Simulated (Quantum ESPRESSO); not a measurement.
## Mg2H2O3: field gradients at the nuclei

```
CELL_PARAMETERS angstrom
      3.09963     0.00000     0.00000
     -1.54981     2.68436     0.00000
      0.00000     0.00000     7.53697
ATOMIC_POSITIONS crystal
  Mg 0.33333 0.66667 0.16292
  Mg 0.66667 0.33333 0.83708
  H  0.33333 0.66667 0.56877
  H  0.66667 0.33333 0.43123
  O  0.33333 0.66667 0.69726
  O  0.66667 0.33333 0.30274
  O  0.00000 0.00000 0.00000
```
The cell comes from the Materials Project (a computed structure). It is Mg2H2O3 in P-3m1; whether this form has been observed was not checked. Stability against distortions was not tested. Forces on the atoms reach 0.17 eV/Å at this level.

Computed: field gradients by the PAW reconstruction of the field gradient on a scalar-relativistic PBE ground state (a modified build of Quantum ESPRESSO, JTH datasets), 30 Ha, k-mesh 8×8×3 through Γ.

```csv
site,site symmetry,Vzz (10²¹ V/m²),η_Q,∣C_Q∣ (MHz)
"Mg (atoms 1, 2)",3m,0.31,0.00,1.48 (²⁵Mg)
"H (atoms 3, 4)",3m,4.42,0.00,0.31 (²H)
"O1 (atoms 5, 6)",3m,14.10,0.00,8.73 (¹⁷O)
O2 (atom 7),-3m,-1.56,0.00,0.97 (¹⁷O)
```

Quadrupole moments taken as inputs (sizes, barn, from the tables of PySCF and pymatgen): ²⁵Mg 0.199, ²H 0.00286, ¹⁷O 0.0256.

Principal values are ordered |Vxx| ≤ |Vyy| ≤ |Vzz|, η = (Vxx − Vyy)/Vzz, and C_Q = eQVzz/h is given by its size. Cores are frozen. Against all-electron runs on small test molecules, this scheme's |Vzz| missed by −3 to +1 % on H, −2 to +6 % on O. Mg had no test against all-electron runs.
